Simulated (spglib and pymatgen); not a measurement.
Mn₅C₂ structure problem

```yaml
crystal:
  lattice:
    - [5.81215, -2.23724, 0.00000]
    - [5.81215, 2.23724, 0.00000]
    - [-0.64525, 0.00000, 4.95560]
  atoms:
    - { symbol: Mn, position: [0.80674, 0.62610, 0.30654] }
    - { symbol: Mn, position: [0.19326, 0.37390, 0.69346] }
    - { symbol: Mn, position: [0.37390, 0.19326, 0.19346] }
    - { symbol: Mn, position: [0.62610, 0.80674, 0.80654] }
    - { symbol: Mn, position: [0.56939, 0.43061, 0.25000] }
    - { symbol: Mn, position: [0.43061, 0.56939, 0.75000] }
    - { symbol: Mn, position: [0.01178, 0.18914, 0.91923] }
    - { symbol: Mn, position: [0.98822, 0.81086, 0.08077] }
    - { symbol: Mn, position: [0.81086, 0.98822, 0.58077] }
    - { symbol: Mn, position: [0.18914, 0.01178, 0.41923] }
    - { symbol: C, position: [0.79632, 0.43016, 0.57862] }
    - { symbol: C, position: [0.20368, 0.56984, 0.42138] }
    - { symbol: C, position: [0.56984, 0.20368, 0.92138] }
    - { symbol: C, position: [0.43016, 0.79632, 0.07862] }
```

What is the symmetry of this crystal? Give space group, standard cell and sites.

Monoclinic, point group 2/m, Pearson symbol mS28; the primitive cell holds 14 atoms. Sites, in one of the equivalent choices of origin:

Space group C2/c (No. 15); a = 11.6243 Å, b = 4.4745 Å, c = 4.9974 Å, α = γ = 90.00°, β = 97.42°

```tsv
atom	site	symmetry	x	y	z
Mn	8f	1	0.2164	0.4097	0.3065
Mn	4e	2	0.0000	0.4306	0.2500
Mn	8f	1	0.3995	0.4113	0.0808
C	8f	1	0.1132	0.6831	0.0786
```

Coordinates from mp-22749 of the Materials Project (computed, not measured). By spglib and pymatgen, symprec 0.01 Å.
